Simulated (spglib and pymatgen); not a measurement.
## GdNi$_{4}$B in P6/mmm

Space group P6/mmm (No. 191); a = b = 5.006 Å, c = 6.970 Å, α = β = 90.00°, γ = 120.00°

| atom | site | symmetry | x | y | z |
|---|---|---|---|---|---|
| Gd | 1a | 6/mmm | 0.0000 | 0.0000 | 0.0000 |
| Gd | 1b | 6/mmm | 0.0000 | 0.0000 | 0.5000 |
| Ni | 2c | -6m2 | 0.3333 | 0.6667 | 0.0000 |
| Ni | 6i | 2mm | 0.5000 | 0.5000 | 0.2927 |
| B | 2d | -6m2 | 0.3333 | 0.6667 | 0.5000 |

The cell is strained by +2 % along [010]; perpendicular directions and fractional coordinates are kept.

What space group results, and how do the sites split?

Orthorhombic, point group mmm (order 8, from 24), Pearson symbol oS24. Geometry alone; nothing is said of energy. Sites in one of the equivalent settings:

Space group Cmmm (No. 65); a = 5.106 Å, b = 8.670 Å, c = 6.970 Å, α = 90.00°, β = 90.00°, γ = 90.00°

| atom | site | symmetry | x | y | z |
|---|---|---|---|---|---|
| Gd | 2a | mmm | 0.0000 | 0.0000 | 0.0000 |
| Gd | 2d | mmm | 0.5000 | 0.5000 | 0.5000 |
| Ni | 4i | m2m | 0.0000 | 0.3333 | 0.0000 |
| Ni | 8m | ..2 | 0.2500 | 0.2500 | 0.2927 |
| Ni | 4l | mm2 | 0.0000 | 0.5000 | 0.2927 |
| B | 4j | m2m | 0.5000 | 0.1667 | 0.5000 |

Coordinates from mp-1102948 of the Materials Project (computed, not measured). By spglib and pymatgen, symprec 0.01 Å.
